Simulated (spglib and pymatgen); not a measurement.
# TmSb(PbO₃)₂ in R-3

Space group R-3, hexagonal axes (No. 148); a = b = 5.9065 Å, c = 14.3323 Å, α = β = 90.00°, γ = 120.00°

```
atom  site  symmetry       x       y       z
----  ----  --------  ------  ------  ------
Tm      3a       -3.  0.0000  0.0000  0.0000
Sb      3b       -3.  0.0000  0.0000  0.5000
Pb      6c        3.  0.0000  0.0000  0.2504
O      18f         1  0.2397  0.3518  0.0865
```

Question: Generate every atomic position in the conventional cell.

Answer: 30 atoms, in fractional coordinates:

```json
[
 {"atom": "Tm", "x": "0.0000", "y": "0.0000", "z": "0.0000"},
 {"atom": "Tm", "x": "0.3333", "y": "0.6667", "z": "0.6667"},
 {"atom": "Tm", "x": "0.6667", "y": "0.3333", "z": "0.3333"},
 {"atom": "Sb", "x": "0.0000", "y": "0.0000", "z": "0.5000"},
 {"atom": "Sb", "x": "0.3333", "y": "0.6667", "z": "0.1667"},
 {"atom": "Sb", "x": "0.6667", "y": "0.3333", "z": "0.8333"},
 {"atom": "Pb", "x": "0.0000", "y": "0.0000", "z": "0.2504"},
 {"atom": "Pb", "x": "0.0000", "y": "0.0000", "z": "0.7496"},
 {"atom": "Pb", "x": "0.3333", "y": "0.6667", "z": "0.4163"},
 {"atom": "Pb", "x": "0.3333", "y": "0.6667", "z": "0.9171"},
 {"atom": "Pb", "x": "0.6667", "y": "0.3333", "z": "0.0829"},
 {"atom": "Pb", "x": "0.6667", "y": "0.3333", "z": "0.5837"},
 {"atom": "O", "x": "0.0185", "y": "0.4454", "z": "0.2468"},
 {"atom": "O", "x": "0.0936", "y": "0.3149", "z": "0.5802"},
 {"atom": "O", "x": "0.1121", "y": "0.7603", "z": "0.0865"},
 {"atom": "O", "x": "0.2212", "y": "0.9064", "z": "0.5802"},
 {"atom": "O", "x": "0.2397", "y": "0.3518", "z": "0.0865"},
 {"atom": "O", "x": "0.3149", "y": "0.2212", "z": "0.4198"},
 {"atom": "O", "x": "0.3518", "y": "0.1121", "z": "0.9135"},
 {"atom": "O", "x": "0.4270", "y": "0.9815", "z": "0.2468"},
 {"atom": "O", "x": "0.4454", "y": "0.4270", "z": "0.7532"},
 {"atom": "O", "x": "0.5546", "y": "0.5730", "z": "0.2468"},
 {"atom": "O", "x": "0.5730", "y": "0.0185", "z": "0.7532"},
 {"atom": "O", "x": "0.6482", "y": "0.8879", "z": "0.0865"},
 {"atom": "O", "x": "0.6851", "y": "0.7788", "z": "0.5802"},
 {"atom": "O", "x": "0.7603", "y": "0.6482", "z": "0.9135"},
 {"atom": "O", "x": "0.7788", "y": "0.0936", "z": "0.4198"},
 {"atom": "O", "x": "0.8879", "y": "0.2397", "z": "0.9135"},
 {"atom": "O", "x": "0.9064", "y": "0.6851", "z": "0.4198"},
 {"atom": "O", "x": "0.9815", "y": "0.5546", "z": "0.7532"}
]
```

Structure: Materials Project mp-1080812, relaxed with DFT. (spglib and pymatgen; tolerance 0.01 Å.)
